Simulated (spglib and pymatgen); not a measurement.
Cs₇(FeS₂)₄ structure problem

Space group C2/c (No. 15); a = 19.026 Å, b = 8.762 Å, c = 16.890 Å, α = 90.00°, β = 118.03°, γ = 90.00°

| atom | site | symmetry | x | y | z |
|---|---|---|---|---|---|
| Cs | 4e | 2 | 0.0000 | 0.2327 | 0.7500 |
| Cs | 8f | 1 | 0.4949 | 0.2520 | 0.0114 |
| Cs | 8f | 1 | 0.2657 | 0.2521 | 0.3918 |
| Cs | 8f | 1 | 0.2522 | 0.2411 | 0.1379 |
| Fe | 8f | 1 | 0.0572 | 0.3900 | 0.3351 |
| Fe | 8f | 1 | 0.0559 | 0.1431 | 0.2232 |
| S | 8f | 1 | 0.0809 | 0.4075 | 0.2087 |
| S | 8f | 1 | 0.0830 | 0.1256 | 0.3751 |
| S | 8f | 1 | 0.3622 | 0.0408 | 0.0527 |
| S | 8f | 1 | 0.1293 | 0.0114 | 0.6864 |

### Question
Which lines does a powder of this crystal give with neutron radiation (λ = 1.5401 Å)?

### Answer
Simulated powder pattern, neutron, λ = 1.5401 Å (kinematic, ideal powder, no thermal factors, coherent scattering alone; the 30 strongest lines at most, above 1 %, up to 2θ = 90°):

```json
[
 {"2θ (°)": "10.52", "d (Å)": "8.397", "I/Imax (%)": "87", "hkl": "(200)"},
 {"2θ (°)": "11.58", "d (Å)": "7.633", "I/Imax (%)": "61", "hkl": "(-2 0 2)"},
 {"2θ (°)": "11.63", "d (Å)": "7.599", "I/Imax (%)": "100", "hkl": "(-1 1 1)"},
 {"2θ (°)": "11.86", "d (Å)": "7.454", "I/Imax (%)": "57", "hkl": "(002)"},
 {"2θ (°)": "13.94", "d (Å)": "6.347", "I/Imax (%)": "44", "hkl": "(111)"},
 {"2θ (°)": "17.81", "d (Å)": "4.975", "I/Imax (%)": "21", "hkl": "(-3 1 2)"},
 {"2θ (°)": "20.25", "d (Å)": "4.381", "I/Imax (%)": "20", "hkl": "(020)"},
 {"2θ (°)": "21.02", "d (Å)": "4.221", "I/Imax (%)": "19", "hkl": "(-2 0 4)"},
 {"2θ (°)": "21.14", "d (Å)": "4.198", "I/Imax (%)": "19", "hkl": "(400)"},
 {"2θ (°)": "29.35", "d (Å)": "3.040", "I/Imax (%)": "70", "hkl": "(-2 2 4)"},
 {"2θ (°)": "29.43", "d (Å)": "3.031", "I/Imax (%)": "70", "hkl": "(420)"},
 {"2θ (°)": "29.53", "d (Å)": "3.022", "I/Imax (%)": "38", "hkl": "(-6 0 4)"},
 {"2θ (°)": "30.44", "d (Å)": "2.933", "I/Imax (%)": "34", "hkl": "(204)"},
 {"2θ (°)": "31.14", "d (Å)": "2.869", "I/Imax (%)": "29", "hkl": "(-1 3 1)"},
 {"2θ (°)": "32.12", "d (Å)": "2.784", "I/Imax (%)": "28", "hkl": "(131)"},
 {"2θ (°)": "36.83", "d (Å)": "2.437", "I/Imax (%)": "18", "hkl": "(224)"},
 {"2θ (°)": "38.85", "d (Å)": "2.315", "I/Imax (%)": "20", "hkl": "(-3 1 7)"},
 {"2θ (°)": "42.61", "d (Å)": "2.119", "I/Imax (%)": "21", "hkl": "(240)"},
 {"2θ (°)": "42.91", "d (Å)": "2.105", "I/Imax (%)": "23", "hkl": "(-2 4 2)"},
 {"2θ (°)": "47.26", "d (Å)": "1.921", "I/Imax (%)": "27", "hkl": "(-9 1 1)"},
 {"2θ (°)": "50.60", "d (Å)": "1.802", "I/Imax (%)": "23", "hkl": "(-3 1 9)+(515)"},
 {"2θ (°)": "51.19", "d (Å)": "1.783", "I/Imax (%)": "18", "hkl": "(-7 1 9)"},
 {"2θ (°)": "51.47", "d (Å)": "1.773", "I/Imax (%)": "21", "hkl": "(-6 4 4)+(335)"},
 {"2θ (°)": "52.05", "d (Å)": "1.755", "I/Imax (%)": "18", "hkl": "(244)"},
 {"2θ (°)": "53.37", "d (Å)": "1.715", "I/Imax (%)": "20", "hkl": "(028)"},
 {"2θ (°)": "53.52", "d (Å)": "1.710", "I/Imax (%)": "20", "hkl": "(624)"},
 {"2θ (°)": "60.89", "d (Å)": "1.520", "I/Imax (%)": "50", "hkl": "(-4 4 8)+(-5 5 5)"},
 {"2θ (°)": "61.07", "d (Å)": "1.516", "I/Imax (%)": "53", "hkl": "(840)"},
 {"2θ (°)": "61.29", "d (Å)": "1.511", "I/Imax (%)": "26", "hkl": "(-12 0 8)"},
 {"2θ (°)": "63.34", "d (Å)": "1.467", "I/Imax (%)": "25", "hkl": "(408)+(-7 5 2)"}
]
```

The structure is the DFT-relaxed one (GGA, GGA+U or r2SCAN) of Materials Project entry mp-1195066. By spglib and pymatgen, symprec 0.01 Å.
